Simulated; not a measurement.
Consider the energy change from cell B to cell A (net 1 Si taken out, other atoms rearranged). Reaction: cell B → cell A + Si (diamond). The sign is products less reactants.

Cell A: a cell of composition ZnSi47N64, 3.05 g/cm³, lattice held at the given values, so it may be under stress; spin state with PBE: parallel moments, net moment 1.9 μB a cell, k-point mesh 2×2×2.
```yaml
crystal:
  lattice:
    - [10.75023, 0.00000, 0.00000]
    - [0.00000, 10.75023, 0.00000]
    - [0.00000, 0.00000, 10.75023]
  atoms:
    - { symbol: N, position: [0.31506, 0.00029, 0.21964] }
    - { symbol: N, position: [0.08099, 0.54444, 0.40286] }
    - { symbol: N, position: [0.57689, 0.53637, 0.38634] }
    - { symbol: N, position: [0.36683, 0.58735, 0.22840] }
    - { symbol: Zn, position: [0.22564, 0.11714, 0.49100] }
    - { symbol: Si, position: [0.24356, 0.67712, 0.16795] }
    - { symbol: Si, position: [0.82503, 0.68575, 0.45620] }
    - { symbol: Si, position: [0.97812, 0.02677, 0.76090] }
    - { symbol: N, position: [0.23755, 0.36534, 0.26205] }
    - { symbol: Si, position: [0.23946, 0.95966, 0.82877] }
    - { symbol: N, position: [0.72270, 0.33561, 0.67645] }
    - { symbol: Si, position: [0.36229, 0.43730, 0.16791] }
    - { symbol: Si, position: [0.39907, 0.81872, 0.98890] }
    - { symbol: N, position: [0.77816, 0.53986, 0.53382] }
    - { symbol: N, position: [0.88208, 0.63708, 0.79494] }
    - { symbol: Si, position: [0.01540, 0.62194, 0.03401] }
    - { symbol: Si, position: [0.26734, 0.56189, 0.92834] }
    - { symbol: N, position: [0.13998, 0.22654, 0.61114] }
    - { symbol: N, position: [0.94638, 0.26716, 0.00065] }
    - { symbol: Si, position: [0.47606, 0.02845, 0.68947] }
    - { symbol: N, position: [0.92096, 0.02215, 0.04151] }
    - { symbol: Si, position: [0.30186, 0.07075, 0.07439] }
    - { symbol: N, position: [0.56374, 0.02102, 0.82892] }
    - { symbol: Si, position: [0.50723, 0.64950, 0.28789] }
    - { symbol: N, position: [0.30128, 0.69334, 0.01523] }
    - { symbol: N, position: [0.34069, 0.43380, 0.00695] }
    - { symbol: Si, position: [0.02010, 0.54791, 0.76444] }
    - { symbol: Si, position: [0.44975, 0.92254, 0.25389] }
    - { symbol: N, position: [0.87837, 0.67429, 0.29823] }
    - { symbol: N, position: [0.00835, 0.90275, 0.35088] }
    - { symbol: N, position: [0.70718, 0.83374, 0.71533] }
    - { symbol: N, position: [0.73368, 0.83812, 0.97394] }
    - { symbol: N, position: [0.37657, 0.20445, 0.42921] }
    - { symbol: Si, position: [0.13198, 0.23147, 0.22738] }
    - { symbol: N, position: [0.12812, 0.11075, 0.32892] }
    - { symbol: N, position: [0.54923, 0.13373, 0.59263] }
    - { symbol: N, position: [0.11527, 0.07823, 0.84808] }
    - { symbol: N, position: [0.16905, 0.79488, 0.24379] }
    - { symbol: N, position: [0.55031, 0.65887, 0.62689] }
    - { symbol: Si, position: [0.35850, 0.43061, 0.66524] }
    - { symbol: Si, position: [0.65598, 0.81828, 0.11578] }
    - { symbol: Si, position: [0.36589, 0.82798, 0.48687] }
    - { symbol: Si, position: [0.56060, 0.14037, 0.94325] }
    - { symbol: Si, position: [0.87205, 0.31317, 0.15642] }
    - { symbol: N, position: [0.55408, 0.01258, 0.34370] }
    - { symbol: N, position: [0.47127, 0.36056, 0.25569] }
    - { symbol: N, position: [0.30547, 0.32167, 0.77865] }
    - { symbol: N, position: [0.90889, 0.78363, 0.56089] }
    - { symbol: Si, position: [0.89722, 0.87555, 0.97954] }
    - { symbol: N, position: [0.10118, 0.56174, 0.90555] }
    - { symbol: Si, position: [0.60375, 0.28090, 0.59142] }
    - { symbol: Si, position: [0.93110, 0.93367, 0.48927] }
    - { symbol: Si, position: [0.65012, 0.39090, 0.81405] }
    - { symbol: N, position: [0.40748, 0.17209, 0.00646] }
    - { symbol: N, position: [0.16448, 0.15883, 0.08521] }
    - { symbol: N, position: [0.51618, 0.41479, 0.62082] }
    - { symbol: N, position: [0.91075, 0.17293, 0.75844] }
    - { symbol: Si, position: [0.39302, 0.30707, 0.91962] }
    - { symbol: Si, position: [0.34976, 0.34967, 0.38612] }
    - { symbol: N, position: [0.11832, 0.57262, 0.14907] }
    - { symbol: Si, position: [0.80297, 0.18373, 0.39932] }
    - { symbol: Si, position: [0.22385, 0.18811, 0.73520] }
    - { symbol: N, position: [0.28804, 0.69868, 0.53824] }
    - { symbol: Si, position: [0.84701, 0.40279, 0.59972] }
    - { symbol: N, position: [0.62373, 0.54965, 0.85080] }
    - { symbol: N, position: [0.74295, 0.91871, 0.20896] }
    - { symbol: N, position: [0.29635, 0.44194, 0.51483] }
    - { symbol: Si, position: [0.18790, 0.56680, 0.50804] }
    - { symbol: N, position: [0.64454, 0.26401, 0.42037] }
    - { symbol: N, position: [0.89299, 0.27327, 0.50239] }
    - { symbol: N, position: [0.98682, 0.77890, 0.07287] }
    - { symbol: Si, position: [0.78288, 0.55754, 0.90250] }
    - { symbol: Si, position: [0.09955, 0.46920, 0.27150] }
    - { symbol: N, position: [0.75366, 0.42415, 0.21812] }
    - { symbol: N, position: [0.32362, 0.06249, 0.73171] }
    - { symbol: Si, position: [0.86050, 0.78054, 0.71887] }
    - { symbol: N, position: [0.30213, 0.94581, 0.97322] }
    - { symbol: N, position: [0.20830, 0.82343, 0.77034] }
    - { symbol: N, position: [0.67496, 0.12317, 0.04191] }
    - { symbol: Si, position: [0.63212, 0.87645, 0.85151] }
    - { symbol: Si, position: [0.98630, 0.19213, 0.60821] }
    - { symbol: Si, position: [0.03449, 0.13015, 0.99775] }
    - { symbol: Si, position: [0.61013, 0.80349, 0.59025] }
    - { symbol: Si, position: [0.51696, 0.13883, 0.43140] }
    - { symbol: Si, position: [0.00231, 0.77985, 0.24377] }
    - { symbol: N, position: [0.50080, 0.77831, 0.86835] }
    - { symbol: N, position: [0.95863, 0.40539, 0.72213] }
    - { symbol: N, position: [0.50135, 0.86645, 0.10905] }
    - { symbol: Si, position: [0.23805, 0.70055, 0.69101] }
    - { symbol: Si, position: [0.61867, 0.39510, 0.30860] }
    - { symbol: N, position: [0.82622, 0.17854, 0.23826] }
    - { symbol: N, position: [0.79715, 0.02726, 0.44460] }
    - { symbol: Si, position: [0.78386, 0.06179, 0.13047] }
    - { symbol: N, position: [0.44445, 0.78855, 0.34728] }
    - { symbol: N, position: [0.99383, 0.02589, 0.60092] }
    - { symbol: N, position: [0.85726, 0.57723, 0.04793] }
    - { symbol: N, position: [0.93163, 0.88755, 0.82014] }
    - { symbol: Si, position: [0.51066, 0.64203, 0.78495] }
    - { symbol: Si, position: [0.78134, 0.58684, 0.19240] }
    - { symbol: N, position: [0.54439, 0.28764, 0.86743] }
    - { symbol: N, position: [0.47672, 0.89379, 0.59477] }
    - { symbol: N, position: [0.01218, 0.34278, 0.22841] }
    - { symbol: Si, position: [0.89959, 0.30494, 0.84952] }
    - { symbol: N, position: [0.69023, 0.79032, 0.44806] }
    - { symbol: N, position: [0.35209, 0.57596, 0.77449] }
    - { symbol: Si, position: [0.17448, 0.94836, 0.31559] }
    - { symbol: Si, position: [0.60681, 0.53747, 0.54415] }
    - { symbol: Si, position: [0.69650, 0.93228, 0.36327] }
    - { symbol: N, position: [0.25896, 0.93986, 0.45432] }
    - { symbol: N, position: [0.63854, 0.66939, 0.18192] }
    - { symbol: N, position: [0.78166, 0.39715, 0.90030] }
    - { symbol: N, position: [0.12562, 0.59119, 0.65689] }
```

Cell B: a cell of composition ZnSi48N64, 3.09 g/cm³, lattice held at the given values, so it may be under stress; spin state with PBE: run without spin, k-point mesh 2×2×2.
```xyz
113
Lattice="10.7502 0.0000 0.0000 0.0000 10.7502 0.0000 0.0000 0.0000 10.7502" Properties=species:S:1:pos:R:3 pbc="T T T"
N      3.3840    10.7761     2.3660
N      0.8488     5.8457     4.3802
N      6.1978     5.7700     4.1440
N      3.9498     6.2982     2.4745
Si     2.5215     1.2612     5.1262
Si     2.6239     7.2777     1.8322
Si     8.8695     7.3545     4.8850
Si     9.7582     0.3175     7.9448
N      2.5463     3.9366     2.8717
Si     2.5155    10.3692     8.9499
N      7.7951     3.5407     7.2731
Si     3.8765     4.6810     1.8371
Si     4.2663     8.7853    10.6355
N      8.3592     5.7704     5.7344
N      9.4926     6.8584     8.5525
Si     0.1706     6.6971     0.3783
Si     2.8771     6.0276     9.9886
N      1.7392     2.1884     6.4098
N     -0.5300     2.9171    10.7615
Si     5.0387     0.2324     7.4129
N      9.9059     0.2748     0.3638
Si     3.1959     0.7467     0.8109
N      6.0738     0.1921     8.8706
Si     5.4405     7.0060     3.1049
N      3.2394     7.4290     0.1843
N      3.6507     4.6391     0.1019
Si     0.2360     5.9342     8.2212
Si     4.8065     9.9232     2.6903
N      9.4502     7.2538     3.1964
N      0.0900     9.7653     3.6950
N      7.5682     8.8778     7.6831
N      7.9012     8.9861    10.4616
N      4.0092     2.1706     4.7341
Si     1.4019     2.4936     2.5522
N      1.4600     1.3218     3.7758
N      5.9328     1.4012     6.3909
N      1.5065     1.0672     9.2543
N      1.8570     8.5376     2.6850
N      5.8834     7.0411     6.7328
Si     3.8534     4.6376     7.1795
Si     7.0581     8.7962     1.2369
Si     3.8811     8.9670     5.2282
Si     6.0009     1.5020    10.1726
Si     9.4008     3.3714     1.6749
N      5.9428     0.1323     3.6715
N      5.0368     3.8318     2.8175
N      3.2697     3.4486     8.3596
N      9.7559     8.4251     5.9969
Si     9.6822     9.4317    10.4889
N      1.0887     6.0311     9.7499
Si     6.4896     3.0436     6.3428
Si    10.0265    10.0298     5.1868
Si     7.0233     4.1704     8.7687
N      4.3426     1.8333    10.8019
N      1.7036     1.6475     1.0770
N      5.5462     4.4390     6.6524
N     10.1598     2.0002     8.1514
Si     4.2068     3.2920     9.8844
Si     3.7445     3.7872     4.2015
N      1.2629     6.1656     1.6329
Si     8.6884     1.9567     4.2684
Si     2.4150     1.9645     7.9921
N      3.0577     7.5795     5.7775
Si     9.1439     4.3023     6.4426
N      6.7201     5.8824     9.1369
N      7.9941     9.8804     2.2256
N      3.1860     4.7728     5.5656
Si     2.0199     6.1364     5.4738
N      6.9156     2.8257     4.5278
N      9.6588     2.9064     5.4062
N     10.6385     8.3914     0.7679
Si     8.4283     5.9989     9.7008
Si     1.0504     5.0634     2.9580
N      8.0900     4.5572     2.3395
N      3.4749     0.6222     7.8194
Si     9.2665     8.3682     7.7124
N      3.2458    10.1494    10.4732
N      2.2234     8.8771     8.3372
N      7.2281     1.3082     0.4564
Si     6.7820     9.3414     9.1721
Si    10.7736     2.0127     6.4684
Si     0.4304     1.4378    10.6772
Si     6.5282     8.5765     6.3200
Si     5.5785     1.4765     4.6140
Si     0.0607     8.4008     2.6122
N      5.3662     8.3298     9.3403
N     10.3573     4.4183     7.7185
N      5.3941     9.3059     1.1567
Si     2.5185     7.6194     7.4075
Si     6.6474     4.2516     3.3163
N      8.9136     1.9112     2.5442
N      8.5319     0.2793     4.7661
Si     8.4427     0.6690     1.3572
N      4.7288     8.5065     3.7287
N     10.6393     0.2730     6.4136
N      9.2160     6.2109     0.5187
N     10.0267     9.5512     8.7696
Si     5.4782     6.8603     8.4435
Si     8.3984     6.3155     2.0680
N      5.8518     3.0799     9.3272
N      5.1254     9.5856     6.3766
N      0.1209     3.6980     2.5036
Si     9.8015     3.3583     9.1271
N      7.3959     8.4747     4.7972
N      3.8019     6.1484     8.3484
Si     1.8929    10.2302     3.3999
Si     6.5226     5.7636     5.8352
Si     7.4723    10.0046     3.8712
N      2.8094    10.2924     4.9461
N      6.8596     7.2041     1.9661
N      8.4611     4.2776     9.6410
N      1.3615     6.4024     7.0747
Zn     7.6442     0.6864     7.3644
```

Reference: Si (diamond, Fd-3m), 2 atoms in the cell, k-point mesh 10×10×10 on the run's own vectors. Conventional cell: a = 5.4700 Å, b = 5.4700 Å, c = 5.4700 Å, α = 90.00°, β = 90.00°, γ = 90.00°.

All numbers come from an electronic-structure code, plane waves with PAW, the program's default PAW set, cutoff 420 eV, 500 eV for r2SCAN. The structures are at rest with PBE, within the held lattices; other levels are single points on them. Neutral cells; Fermi-Dirac smearing of at most 0.05 eV in the solids, energies taken to zero width. The lattices are those relaxed with PBE or held as stated, so at other levels the solids can be strained, which adds to the spread. Larger cells are relaxed from a start prepared with the learned potential CHGNet till forces fall under 0.03 eV/Å, which some starts already meet. A dispersion term (D3(BJ), or D4 for r2SCAN) was computed beside these levels and is taken off wherever the name lacks it. The PAW files were made for PBE and serve at the other functionals too. Space groups of crystals are read within 0.01 Å. No zero-point or thermal terms. The structures are the rest points that the relaxations reached, not proven lowest. Spin states are those reached from the starting moments, not proven ground states. No correction for cell size.

Task: What is the computed value (PBE)?

Result: 2.12 eV, for cell B → cell A + Si (diamond).

Task: How does the value move with the functional?

Result: 
| Method | value (eV) | less PBE |
|---|---|---|
| r2SCAN | 2.32 | 0.20 |

The levels shown span 0.20 eV, from PBE (2.12) to r2SCAN (2.32).
